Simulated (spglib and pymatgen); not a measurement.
Space group P2₁/c (No. 14); a = 5.857 Å, b = 6.009 Å, c = 10.203 Å, α = 90.00°, β = 124.91°, γ = 90.00°

```csv
atom,site,symmetry,x,y,z
Sr,4e,1,0.2415,0.4564,0.2526
Gd,2d,-1,0.5000,0.0000,0.5000
Ta,2a,-1,0.0000,0.0000,0.0000
O,4e,1,0.3179,0.0308,0.2321
O,4e,1,0.1400,0.2274,0.4497
O,4e,1,0.7661,0.1918,0.0414
```

List all atoms of the conventional cell.

20 atoms, in fractional coordinates:

```json
[
 {"atom": "Sr", "x": "0.2415", "y": "0.0436", "z": "0.7526"},
 {"atom": "Sr", "x": "0.2415", "y": "0.4564", "z": "0.2526"},
 {"atom": "Sr", "x": "0.7585", "y": "0.5436", "z": "0.7474"},
 {"atom": "Sr", "x": "0.7585", "y": "0.9564", "z": "0.2474"},
 {"atom": "Gd", "x": "0.5000", "y": "0.0000", "z": "0.5000"},
 {"atom": "Gd", "x": "0.5000", "y": "0.5000", "z": "0.0000"},
 {"atom": "Ta", "x": "0.0000", "y": "0.0000", "z": "0.0000"},
 {"atom": "Ta", "x": "0.0000", "y": "0.5000", "z": "0.5000"},
 {"atom": "O", "x": "0.3179", "y": "0.0308", "z": "0.2321"},
 {"atom": "O", "x": "0.3179", "y": "0.4692", "z": "0.7321"},
 {"atom": "O", "x": "0.6821", "y": "0.5308", "z": "0.2679"},
 {"atom": "O", "x": "0.6821", "y": "0.9692", "z": "0.7679"},
 {"atom": "O", "x": "0.1400", "y": "0.2274", "z": "0.4497"},
 {"atom": "O", "x": "0.1400", "y": "0.2726", "z": "0.9497"},
 {"atom": "O", "x": "0.8600", "y": "0.7274", "z": "0.0503"},
 {"atom": "O", "x": "0.8600", "y": "0.7726", "z": "0.5503"},
 {"atom": "O", "x": "0.2339", "y": "0.6918", "z": "0.4586"},
 {"atom": "O", "x": "0.2339", "y": "0.8082", "z": "0.9586"},
 {"atom": "O", "x": "0.7661", "y": "0.1918", "z": "0.0414"},
 {"atom": "O", "x": "0.7661", "y": "0.3082", "z": "0.5414"}
]
```

Coordinates from mp-1209102 of the Materials Project (computed, not measured). (spglib and pymatgen; tolerance 0.01 Å.)
